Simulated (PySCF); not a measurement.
C4H5ClSi, SMILES C=CC#C[SiH2]Cl. Atoms are numbered in the order given.

```xyz
11

C     -3.4729    -0.9365     1.0640
C     -2.6354    -1.4980     0.1751
C     -1.3323    -1.0087    -0.1178
C     -0.2089    -0.6044    -0.3843
Si     1.4608     0.0073    -0.7716
Cl     1.8845     1.6835     0.3851
H     -3.1907    -0.0447     1.6291
H     -4.4629    -1.3620     1.2437
H     -2.9486    -2.3931    -0.3762
H      2.4703    -1.0361    -0.4611
H      1.5407     0.3999    -2.2011
```
Charge 0, spin multiplicity 1.

Geometry: B3LYP-D3(BJ)/def2-SVP. This is a generated structure with no PubChem entry under its InChIKey; it may be hypothetical.

Computed with B3LYP/def2-TZVP in PySCF.

ESP charges are fitted to the potential on shells at 1.4 to 2.0 van der Waals radii. Atomic charges (e):

```tsv
atom	Löwdin	ESP fit	IAO	meta-Löwdin
C1	-0.15	-0.39	-0.27	-0.21
C2	-0.19	-0.05	(withheld)	-0.11
C3	-0.05	-0.01	(withheld)	0.02
C4	-0.18	-0.14	-0.39	-0.34
Si5	0.02	0.18	(withheld)	0.73
Cl6	0.19	-0.13	(withheld)	-0.30
H7	0.13	0.21	0.16	0.13
H8	0.13	0.18	0.16	0.13
H9	0.16	0.15	0.17	0.14
H10	-0.03	0.00	-0.13	-0.10
H11	-0.03	0.00	-0.13	-0.10
```

Question: Complete the blanks. (Estimate from the structure and the level; the computed values follow.)

Answer: 
- C2, IAO: -0.15
- C3, IAO: 0.02
- Si5, IAO: 0.88
- Cl6, IAO: -0.33

Computed Mayer and Wiberg (Löwdin basis) orders of the bonds:
```json
[
 {"bond": "C1–C2", "Mayer": "1.82", "Wiberg": "2.08"},
 {"bond": "C2–C3", "Mayer": "1.23", "Wiberg": "1.36"},
 {"bond": "C3–C4", "Mayer": "2.63", "Wiberg": "2.69"},
 {"bond": "C4–Si5", "Mayer": "0.96", "Wiberg": "1.22"},
 {"bond": "Si5–Cl6", "Mayer": "1.14", "Wiberg": "1.79"},
 {"bond": "C1–H7", "Mayer": "0.96", "Wiberg": "0.89"},
 {"bond": "C1–H8", "Mayer": "0.96", "Wiberg": "0.89"},
 {"bond": "C2–H9", "Mayer": "0.94", "Wiberg": "0.81"},
 {"bond": "Si5–H10", "Mayer": "0.93", "Wiberg": "0.93"},
 {"bond": "Si5–H11", "Mayer": "0.93", "Wiberg": "0.93"}
]
```
